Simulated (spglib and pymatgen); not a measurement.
NaYb₃GeS₇ structure problem

An unreduced description of a crystal follows.

```xyz
24
Lattice="9.8972 0.0000 0.0000 14.8459 -8.5713 6.0231 9.8972 0.0000 -6.0231" Properties=species:S:1:pos:R:3 pbc="T T T"
Ge    25.7450    -4.5688    -1.7089
Ge    20.7964    -7.4260     1.3027
Na    20.7963    -1.7118    -3.7698
Na    10.8991    -1.7118    -0.7583
S     20.7964    -7.4260     5.1222
S     13.0219    -2.5916    -2.2463
S     11.1985    -3.9901     0.7653
S     16.0472    -2.5414    -0.8119
S     18.6735    -0.8319    -5.2578
S     18.9730    -3.1103    -2.2463
S     19.1402    -6.2394     2.1997
S     22.6519    -6.5850     2.1997
S     15.8478    -4.5688     2.1106
S     27.4011    -5.7553    -0.8119
S     25.4455    -8.0047     3.7769
S     23.8894    -5.4098    -0.8119
S     15.6482    -0.8822    -3.8235
S     12.7225    -0.3133    -5.2578
Yb    13.8405    -2.9464     0.9795
Yb    18.2564    -3.6418     0.9795
Yb    18.3876    -8.3530     3.9911
Yb    25.3434    -7.1183     0.9795
Yb     7.9576    -0.4772    -2.0320
Yb    21.1979    -4.8764    -2.0320
```

Task: What is the symmetry of this crystal? Give space group, standard cell and sites.

Result: Hexagonal, point group 6, Pearson symbol hP24; the primitive cell holds 24 atoms. Sites, in one of the equivalent choices of origin:

Space group P6₃ (No. 173); a = b = 9.8972 Å, c = 6.0231 Å, α = β = 90.00°, γ = 120.00°

```
atom  site  symmetry       x       y       z
----  ----  --------  ------  ------  ------
Na      2a       3..  0.0000  0.0000  0.4707
Yb      6c         1  0.1440  0.3692  0.2592
Ge      2b       3..  0.6667  0.3333  0.3128
S       2b       3..  0.3333  0.6667  0.4470
S       6c         1  0.2658  0.1632  0.2236
S       6c         1  0.5282  0.0968  0.4617
```

The structure is the DFT-relaxed one (GGA, GGA+U or r2SCAN) of Materials Project entry mp-1190483. Worked out with spglib and pymatgen to 0.01 Å.
